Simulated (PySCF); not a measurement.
Gas-phase reaction: SnF4 + 2 SnH3F ⇌ 3 SnH2F2

Method: PySCF energies plus ideal-gas RRHO corrections (1 bar). † marks an energy on the PBE0/def2-TZVP geometry and frequencies. MP2 freezes the core. All species are closed-shell singlets. Sn: scalar-relativistic def2 core potential, no spin-orbit coupling. SnH3F, SnH2F2: computed as isolated molecules; such fragments, hydroxides, amides, oligomers or adducts are transient or little studied in the gas. MP2 isn't extrapolated to the basis-set limit; its ΔH°(298 K) is -43.4 kJ in def2-SVP and -46.8 kJ in def2-TZVPP. The harmonic model lacks anharmonicity and excited electronic states, which grow with temperature; levels with a mode under 35 cm⁻¹ are left out.

```
level               ΔE electronic, kJ  ΔH°(298 K), kJ  ΔS°(298 K), J/K  ΔG°(1600 K), kJ
------------------  -----------------  --------------  ---------------  ---------------
BLYP/def2-TZVP†                   -57             -56               23              -93
HF/def2-TZVP†                     -49             -49               23              -85
M06-2X/def2-TZVP†                 -59             -59               23              -95
MP2/def2-SVP†                     -44             -43               23              -80
r2SCAN/def2-TZVP†                 -51             -51               23              -87
LDA/def2-TZVP†                    -56             -55               23              -92
ωB97X-V/def2-TZVP†                -51             -50               23              -87
```
ΔH° is lowest at M06-2X/def2-TZVP† and highest at MP2/def2-SVP†. No reference value is set beside these.
